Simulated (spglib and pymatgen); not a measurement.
```cif
data_Cr4Mg4O16
_chemical_formula_sum 'Mg4 Cr4 O16'
_space_group_name_H-M_alt 'Cmcm'
_space_group_IT_number 63
_space_group_name_Hall '-C 2c 2'
_cell_length_a 5.48638
_cell_length_b 8.32808
_cell_length_c 6.33675
_cell_angle_alpha 90.000
_cell_angle_beta 90.000
_cell_angle_gamma 90.000
loop_
_space_group_symop_operation_xyz
  'x, y, z'
  '-x, -y, -z'
  '-x, -y, z+1/2'
  'x, y, -z+1/2'
  'x, -y, -z'
  '-x, y, z'
  '-x, y, -z+1/2'
  'x, -y, z+1/2'
  'x+1/2, y+1/2, z'
  '-x+1/2, -y+1/2, -z'
  '-x+1/2, -y+1/2, z+1/2'
  'x+1/2, y+1/2, -z+1/2'
  'x+1/2, -y+1/2, -z'
  '-x+1/2, y+1/2, z'
  '-x+1/2, y+1/2, -z+1/2'
  'x+1/2, -y+1/2, z+1/2'
loop_
_atom_site_label
_atom_site_type_symbol
_atom_site_symmetry_multiplicity
_atom_site_Wyckoff_symbol
_atom_site_fract_x
_atom_site_fract_y
_atom_site_fract_z
_atom_site_occupancy
Mg1 Mg 4 a 0.00000 0.00000 0.00000 1
Cr1 Cr 4 c 0.00000 0.35858 0.25000 1
O1 O 8 g 0.25245 0.47335 0.25000 1
O2 O 8 f 0.00000 0.24643 0.04205 1
```

**Question.** With the formal charges Mg +2, Cr +6, O -2, give the electrostatic site potentials and the Ewald energy per formula unit.

**Answer.** Ewald energy -329.90 eV per MgCrO4 (-31830 kJ/mol). Potentials: Mg (4a) -26.91 V, Cr (4c) -63.06 V, O (8g) 28.60 V, O (8f) 28.31 V (zero of potential: the cell average). This is the point-charge term alone, without repulsion, polarisation or covalency.

The structure is the DFT-relaxed one (GGA, GGA+U or r2SCAN) of Materials Project entry mp-19120. Analysis: spglib and pymatgen, 0.01 Å.
